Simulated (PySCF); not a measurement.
Gas-phase reaction: 3 AlClF2 + Al2O → AlOCl + 2 AlF2 + 2 AlClF

Computed with PySCF and rigid-rotor harmonic-oscillator thermochemistry at 1 bar. Table values come from the NASA 1993 polynomials. After a fit of one offset per element over all species, the range-separated, M06-2X, PBE0/def2-QZVP and CCSD(T)/def2-TZVPP enthalpies, where run, lie to one side of the table for Al2O (-34 kJ/mol), AlOCl (+112 kJ/mol), AlF2 (+60 kJ/mol), AlClF (+54 kJ/mol): a fault of the table's entry, another state or a shared error of the levels is possible; this was not checked at source. † marks an energy on the PBE0/def2-TZVP geometry and frequencies; other levels use their own. CCSD(T) freezes the core. 6-31G* has spherical d functions here. Open shells (unrestricted): AlF2 (multiplicity 2), AlClF (multiplicity 2); the rest are closed-shell singlets. For this reaction the table lies outside the span of B3LYP, CCSD(T), M06-2X, MP2, PBE0, r2SCAN, ωB97M-V, ωB97X-V in their largest bases here; which side is off was not settled. CCSD(T) isn't extrapolated to the basis-set limit. The table's entry may be an old estimate for AlClF2, Al2O, AlOCl, AlF2, AlClF (not checked at source). Warning, large T1 diagnostic: AlOCl (CCSD(T)/def2-TZVPP†).

```json
[
 {"level": "table", "ΔH°(298 K), kJ": "426.4"},
 {"level": "CCSD(T)/def2-TZVPP†", "ΔH°(298 K), kJ": "791.9"},
 {"level": "HF/6-31G*", "ΔH°(298 K), kJ": "?"},
 {"level": "M06-2X/def2-TZVP†", "ΔH°(298 K), kJ": "?"},
 {"level": "PBE/def2-SVP", "ΔH°(298 K), kJ": "?"},
 {"level": "PBE0/def2-SVP†", "ΔH°(298 K), kJ": "766.5"}
]
```

Some entries are withheld; supply them.


- HF/6-31G*, ΔH°(298 K), kJ: 721.9
- M06-2X/def2-TZVP†, ΔH°(298 K), kJ: 775.5
- PBE/def2-SVP, ΔH°(298 K), kJ: 724.6
